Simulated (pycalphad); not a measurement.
**Effect of Ta content in Ti-Ta**

Source of the numbers: pycalphad with the COST 507 light-alloy database (1999); pressure 1 atm. The data set is of 1999 and partly superseded. Phase fractions are per mole of atoms. Diffusion is slow at the low end, where real alloys seldom reach equilibrium.

| alloy | liquidus (K) | first solid | solidus (K) | phases at 900 K |
|---|---|---|---|---|
| Ti-0.36Ta (at.%) | 1946 | BCC_A2 | 1944 | HCP_A3 1.00 |
| Ti-0.72Ta (at.%) | 1950 | BCC_A2 | 1947 | HCP_A3 1.00 |
| Ti-1.07Ta (at.%) | 1955 | BCC_A2 | 1950 | HCP_A3 1.00 |
| Ti-1.43Ta (at.%) | 1960 | BCC_A2 | 1953 | HCP_A3 1.00 |
| Ti-5.72Ta (at.%) | 2013 | BCC_A2 | 1987 | HCP_A3 0.93, BCC_A2 0.07 |

BCC_A2 is bcc; HCP_A3 is hcp.
